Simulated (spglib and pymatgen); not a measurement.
The cell below is in an arbitrary setting: basis, origin, orientation and order of atoms are not standard.

```xyz
14
Lattice="9.1800 -9.1800 0.0000 9.1800 0.0000 0.0000 -9.1800 9.1800 2.7346" Properties=species:S:1:pos:R:3 pbc="T T T"
Ga     0.3854     2.5180     2.6347
Ga    -0.1629     5.2633     2.6347
Ga     7.1725     1.2216     2.6347
Ga    -0.7111     8.0087     2.6347
Ga     2.5825     4.7151     2.6347
Ga     4.9754     3.4187     2.6347
Ga    -5.3011     7.1080     2.6347
Ga     1.6818     0.1251     2.6347
Ga     4.4271     0.6734     2.6347
Ga    -2.9082     5.8116     2.6347
W      2.7809     2.3196     1.2674
W     10.6634    -2.2704     1.2674
W      6.0734    -0.9729     1.2674
W     -1.8091     3.6171     1.2674
```

Problem. What is the symmetry of this crystal? Give space group, standard cell and sites.

Solution. Tetragonal, point group 4/mmm, Pearson symbol tP14; the primitive cell holds 14 atoms. Sites, in one of the equivalent choices of origin:

Space group P4/mbm (No. 127); a = b = 9.1800 Å, c = 2.7346 Å, α = β = γ = 90.00°

```csv
atom,site,symmetry,x,y,z
Ga,2d,m.mm,0.0000,0.5000,0.0000
Ga,8i,m..,0.2009,0.0597,0.0000
W,4h,m.2m,0.1793,0.3207,0.5000
```

The structure is the DFT-relaxed one (GGA, GGA+U or r2SCAN) of Materials Project entry mp-1103522. By spglib and pymatgen, symprec 0.01 Å.
